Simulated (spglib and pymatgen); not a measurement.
This cell was written in a non-standard basis with a shifted origin.

```cif
data_Ho4Pb2Pd4
_chemical_formula_sum 'Ho4 Pb2 Pd4'
_space_group_name_H-M_alt 'P 1'
_space_group_IT_number 1
_cell_length_a 8.59980
_cell_length_b 11.03495
_cell_length_c 7.80289
_cell_angle_alpha 45.000
_cell_angle_beta 155.139
_cell_angle_gamma 129.910
loop_
_space_group_symop_operation_xyz
  'x, y, z'
loop_
_atom_site_label
_atom_site_type_symbol
_atom_site_fract_x
_atom_site_fract_y
_atom_site_fract_z
_atom_site_occupancy
Ho1 Ho 0.60017 0.02450 0.65346 1
Ho2 Ho 0.60017 0.36704 0.96838 1
Ho3 Ho 0.60017 0.52450 0.31092 1
Ho4 Ho 0.60017 0.86704 0.31092 1
Pb1 Pb 0.10017 0.19577 0.31092 1
Pb2 Pb 0.10017 0.69577 0.31092 1
Pd1 Pd 0.10017 0.82098 0.56050 1
Pd2 Pd 0.10017 0.07056 0.81092 1
Pd3 Pd 0.10017 0.32098 0.81092 1
Pd4 Pd 0.10017 0.57056 0.06134 1
```

Problem. Find the space group, the conventional cell and the occupied Wyckoff positions.

Solution. Tetragonal, point group 4/mmm, Pearson symbol tP10; the primitive cell holds 10 atoms. Sites, in one of the equivalent choices of origin:

Space group P4/mbm (No. 127); a = b = 7.803 Å, c = 3.615 Å, α = β = γ = 90.00°

```csv
atom,site,symmetry,x,y,z
Ho,4h,m.2m,0.3287,0.1713,0.5000
Pd,4g,m.2m,0.1252,0.3748,0.0000
Pb,2a,4/m..,0.0000,0.0000,0.0000
```

The structure is the DFT-relaxed one (GGA, GGA+U or r2SCAN) of Materials Project entry mp-31089. (spglib and pymatgen; tolerance 0.01 Å.)
